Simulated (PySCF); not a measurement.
Gas-phase reaction: 2 H2Se + 2 GeH3 = 2 GeSe + 5 H2

Method: PySCF energies (xtb for GFN2) plus ideal-gas RRHO corrections (1 bar). † marks an energy on the PBE0/def2-TZVP geometry and frequencies; other levels use their own. MP2 freezes the core. Open shells (unrestricted): GeH3 (multiplicity 2); the rest are closed-shell singlets. GFN2 has no spin-polarisation term. Ge, Se: all electrons, no relativistic terms. GeH3: computed as isolated molecules; such fragments, hydroxides, amides, oligomers or adducts are transient or little studied in the gas. MP2 isn't extrapolated to the basis-set limit; its ΔH°(298 K) is -189.6 kJ in def2-SVP and -216.1 kJ in def2-TZVPP. The harmonic model lacks anharmonicity and excited electronic states, which grow with temperature; levels with a mode under 35 cm⁻¹ are left out.

ΔH° and ΔS° at 298 K: GFN2-xTB -282 kJ, 253 J/K; MP2/def2-SVP† -190 kJ, 249 J/K; MP2/def2-TZVPP† -216 kJ, 249 J/K.

### Question
With the heat capacities included, give log10 K (1 bar) at 600, 1000, 1200, 1600, 2500 K from GFN2-xTB, MP2/def2-SVP†, MP2/def2-TZVPP†.

### Answer
| T (K) | GFN2-xTB | MP2/def2-SVP† | MP2/def2-TZVPP† |
|---|---|---|---|
| 600 | 38.3 | 30.0 | 32.4 |
| 1000 | 28.9 | 24.0 | 25.4 |
| 1200 | 26.6 | 22.5 | 23.7 |
| 1600 | 23.6 | 20.6 | 21.5 |
| 2500 | 20.1 | 18.3 | 18.9 |
